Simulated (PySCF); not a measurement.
Gas-phase reaction: C3H8 + CO2 ⇌ 2 CH3CHO (ethanal)

Method: PySCF energies plus ideal-gas RRHO corrections (1 bar). The comparison is the NASA 1993 polynomial table, which mixes measured and estimated data. † marks an energy on the PBE0/def2-TZVP geometry and frequencies; other levels use their own. MP2 and CCSD(T) freeze the core. All species are closed-shell singlets. MP2 isn't extrapolated to the basis-set limit; its ΔH°(298 K) is 201.4 kJ in def2-SVP and 188.5 kJ in def2-TZVPP. CCSD(T) isn't extrapolated to the basis-set limit; its ΔH°(298 K) is 180.4 kJ in def2-SVP and 170.2 kJ in def2-TZVPP. The harmonic model lacks anharmonicity and excited electronic states, which grow with temperature; levels with a mode under 35 cm⁻¹ are left out. Internal rotation in C3H8, CH3CHO (ethanal) is treated as a harmonic vibration of one conformer, which makes the entropy rough.

```tsv
level	ΔH°(298 K), kJ	minus table	ΔG°(600 K), kJ
table	165.8	-	139.8
CCSD(T)/def2-SVP†	180.4	14.6	154.8
M06-2X/def2-TZVP†	168.5	2.7	142.9
MP2/def2-SVP†	201.4	35.6	175.8
PBE/def2-TZVP†	169.4	3.6	143.8
PBE0/def2-QZVP†	170.1	4.3	144.5
PBE0/def2-SVP†	177.2	11.4	151.6
PBE0/def2-TZVP	172.5	6.7	146.9
ωB97M-V/def2-TZVP†	166.2	0.4	140.6
ωB97X-V/def2-TZVP†	167.9	2.1	142.3
```
